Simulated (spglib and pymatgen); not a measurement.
Space group Pbcn (No. 60); a = 8.288 Å, b = 14.112 Å, c = 7.045 Å, α = 90.00°, β = 90.00°, γ = 90.00°

| atom | site | symmetry | x | y | z |
|---|---|---|---|---|---|
| Cs | 4c | .2. | 0.0000 | 0.3338 | 0.2500 |
| Cr | 4a | -1 | 0.0000 | 0.0000 | 0.0000 |
| I | 8d | 1 | 0.2443 | 0.0828 | 0.2152 |
| I | 4c | .2. | 0.0000 | 0.1561 | 0.7500 |

Question: Which reflections appear in the electron diffraction pattern down [110]?

Answer: one of each Friedel pair, out to 0.51 1/Å (kinematic intensities, thin crystal, no double diffraction; above 0.5 % of the strongest):

```
hkl      g (1/Å)  d (Å)  I (%)
-------  -------  -----  -----
1 -1 0     0.140  7.147    4.9
2 -2 0     0.280  3.573     17
002        0.284  3.522    100
2 -2 1     0.314  3.187    100
2 -2 -1    0.314  3.187    100
1 -1 2     0.317  3.159    1.7
1 -1 -2    0.317  3.159    1.7
2 -2 2     0.399  2.508     32
2 -2 -2    0.399  2.508     32
3 -3 0     0.420  2.382    1.9
3 -3 1     0.443  2.257    0.8
3 -3 -1    0.443  2.257    0.8
3 -3 2     0.507  1.973    0.9
3 -3 -2    0.507  1.973    0.9
2 -2 3     0.510  1.962     38
2 -2 -3    0.510  1.962     38
```

Coordinates from mp-580597 of the Materials Project (computed, not measured). Analysis: spglib and pymatgen, 0.01 Å.
